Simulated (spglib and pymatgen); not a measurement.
The cell below is in an arbitrary setting: basis, origin, orientation and order of atoms are not standard.

```
CELL_PARAMETERS angstrom
      9.64181    -4.98151     7.09456
     -7.46384     1.06072   -12.80753
     -3.04912     6.59409   -14.92202
ATOMIC_POSITIONS crystal
  Rb 0.41736 0.70715 0.07897
  Rb 0.75922 0.24751 0.38047
  Rb 0.20079 0.23410 0.12892
  Rb 0.49516 0.40565 0.88047
  Rb 0.05359 0.92216 0.62892
  Rb 0.38885 0.72056 0.33052
  Rb 0.86553 0.03250 0.83052
  Rb 0.83702 0.54901 0.57897
  Sb 0.08587 0.88438 0.90037
  Sb 0.50282 0.26273 0.78552
  Sb 0.32042 0.69193 0.67392
  Sb 0.82391 0.22568 0.05907
  Sb 0.93396 0.37433 0.17392
  Sb 0.75156 0.58033 0.28552
  Sb 0.43047 0.07028 0.55907
  Sb 0.16851 0.72898 0.40037
```

**Question.** Determine the space group and list the independent atoms.

**Answer.** Orthorhombic, point group 222, Pearson symbol oP16; the primitive cell holds 16 atoms. Sites, in one of the equivalent choices of origin:

Space group P2₁2₁2₁ (No. 19); a = 7.2632 Å, b = 7.3878 Å, c = 12.9658 Å, α = β = γ = 90.00°

```csv
atom,site,symmetry,x,y,z
Rb,4a,1,0.3291,0.1507,0.2889
Rb,4a,1,0.9060,0.1008,0.0824
Sb,4a,1,0.0912,0.0558,0.5344
Sb,4a,1,0.1723,0.6706,0.1190
```

Coordinates from mp-7444 of the Materials Project (computed, not measured). (spglib and pymatgen; tolerance 0.01 Å.)
